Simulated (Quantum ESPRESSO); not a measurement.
How field gradients follow strain in Rb3YF6 (I4/mmm)

```xyz
10
Lattice="-3.5871 3.5871 4.8231 3.5871 -3.5871 4.8231 3.5871 3.5871 -4.8231" Properties=species:S:1:pos:R:3 pbc="T T T"
Rb     3.5871     0.0000     2.4115
Rb     0.0000     3.5871     2.4115
Rb     0.0000     0.0000     4.8231
Y      0.0000     0.0000     0.0000
F      5.0059     0.0000     0.0000
F      2.1684     0.0000     0.0000
F      0.0000     5.0059     0.0000
F      0.0000     2.1684     0.0000
F      0.0000     0.0000     2.2122
F      0.0000     0.0000     7.4340
```
The cell was made here from a computed Materials Project entry: atoms relaxed in the unchanged cell (PBE without dispersion, pw.x of a modified build of Quantum ESPRESSO, symmetry kept). The parent is Rb3YF6 in I4/mmm; whether this form has been observed was not checked. Stability against distortions was not tested. The run has no spin polarisation.

The last row's change in full: strained by +2 % along the unique axis and by -1 % across it, atoms relaxed (PBE, pw.x of Quantum ESPRESSO); the other rows go along the same path.

Method: field gradients by PBE PAW (JTH datasets; density from pw.x of Quantum ESPRESSO, gradients reconstructed from it by a script), 22.5 Ha, k-mesh 5×5×5 through Γ. Values are those of the named site's first atom. Cores are frozen. Against all-electron runs on small test molecules, this scheme's |Vzz| missed by −6 to +4 % (−29 % in KF) on F. Rb, Y had no test against all-electron runs.

Unchanged cell: Vzz Rb1 (a.u.) = -1.080, Vzz Rb2 (a.u.) = -1.257, Vzz Y (a.u.) = 0.393, Vzz F1 (a.u.) = -0.049, Vzz F2 (a.u.) = 0.051.

How do these values move along the path (axial strain (%): -2, +2)?


| axial strain (%) | Vzz Rb1 (a.u.) | Vzz Rb2 (a.u.) | Vzz Y (a.u.) | Vzz F1 (a.u.) | Vzz F2 (a.u.) |
|---|---|---|---|---|---|
| -2 | -1.114 | -1.502 | 0.171 | -0.026 | 0.002 |
| 0 | -1.080 | -1.257 | 0.393 | -0.049 | 0.051 |
| +2 | -1.039 | -1.031 | 0.589 | -0.074 | 0.090 |

As single numbers, gradients under 0.02 a.u. lie near what cutoff and mesh leave (some 0.003 a.u. in our sweeps); these rows share cutoff and mesh counts, so their differences are steadier.
